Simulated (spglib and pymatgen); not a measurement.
Li2Ti2Sb2O: tetragonal, a = 4.0887 Å, b = 4.0887 Å, c = 14.8586 Å, α = 90.00°, β = 90.00°, γ = 90.00°.

Question: Give the spacings of the planes (132) and (131) and the angle between them.

Answer: d(132) = 1.274 Å, d(131) = 1.288 Å, angle between normals 4.9°; both lie in the zone [-3 1 0].

Question: Compute d for (0 -1 1) and (-1 0 1) and their interplanar angle.

Answer: d(0 -1 1) = 3.942 Å, d(-1 0 1) = 3.942 Å, angle between normals 86.0°; both lie in the zone [-1 -1 -1].

Question: Compute d for (2 3 -2) and (2 1 -1) and their interplanar angle.

Answer: d(2 3 -2) = 1.121 Å, d(2 1 -1) = 1.815 Å, angle between normals 29.5°; both lie in the zone [-1 -2 -4].

Coordinates from mp-1177857 of the Materials Project (computed, not measured). By spglib and pymatgen, symprec 0.01 Å.
